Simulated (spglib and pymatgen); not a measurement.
# Pr₂Ga₅Au₃ structure problem

An unreduced description of a crystal follows.

```cif
data_Au3Ga5Pr2
_chemical_formula_sum 'Au3 Ga5 Pr2'
_space_group_name_H-M_alt 'P 1'
_space_group_IT_number 1
_cell_length_a 12.22739
_cell_length_b 4.38099
_cell_length_c 6.19566
_cell_angle_alpha 45.000
_cell_angle_beta 90.000
_cell_angle_gamma 110.995
loop_
_space_group_symop_operation_xyz
  'x, y, z'
loop_
_atom_site_label
_atom_site_type_symbol
_atom_site_fract_x
_atom_site_fract_y
_atom_site_fract_z
_atom_site_occupancy
Au1 Au 0.55625 0.52841 0.22069 1
Au2 Au 0.81365 0.04321 0.46329 1
Au3 Au 0.18495 0.28581 0.59199 1
Ga1 Ga 0.68495 0.28581 0.09199 1
Ga2 Ga 0.04999 0.51589 0.22695 1
Ga3 Ga 0.18495 0.28581 0.09199 1
Ga4 Ga 0.31991 0.05573 0.45703 1
Ga5 Ga 0.68495 0.28581 0.59199 1
Pr1 Pr 0.43363 0.28317 0.84331 1
Pr2 Pr 0.93627 0.28845 0.84067 1
```

### Question
What is the symmetry of this crystal? Give space group, standard cell and sites.

### Answer
Tetragonal, point group -42m, Pearson symbol tP10; the primitive cell holds 10 atoms. Sites, in one of the equivalent choices of origin:

Space group P-4m2 (No. 115); a = 4.381 Å, b = 4.381 Å, c = 10.541 Å, α = 90.00°, β = 90.00°, γ = 90.00°

```json
[
 {"atom": "Pr", "site": "2g", "symmetry": "2mm.", "x": "0.0000", "y": "0.5000", "z": "0.2513"},
 {"atom": "Ga", "site": "1b", "symmetry": "-4m2", "x": "0.5000", "y": "0.5000", "z": "0.0000"},
 {"atom": "Ga", "site": "1a", "symmetry": "-4m2", "x": "0.0000", "y": "0.0000", "z": "0.0000"},
 {"atom": "Ga", "site": "2g", "symmetry": "2mm.", "x": "0.5000", "y": "0.0000", "z": "0.3650"},
 {"atom": "Ga", "site": "1d", "symmetry": "-4m2", "x": "0.0000", "y": "0.0000", "z": "0.5000"},
 {"atom": "Au", "site": "2g", "symmetry": "2mm.", "x": "0.5000", "y": "0.0000", "z": "0.1287"},
 {"atom": "Au", "site": "1c", "symmetry": "-4m2", "x": "0.5000", "y": "0.5000", "z": "0.5000"}
]
```

Structure: Materials Project mp-1219847, relaxed with DFT. Analysis: spglib and pymatgen, 0.01 Å.
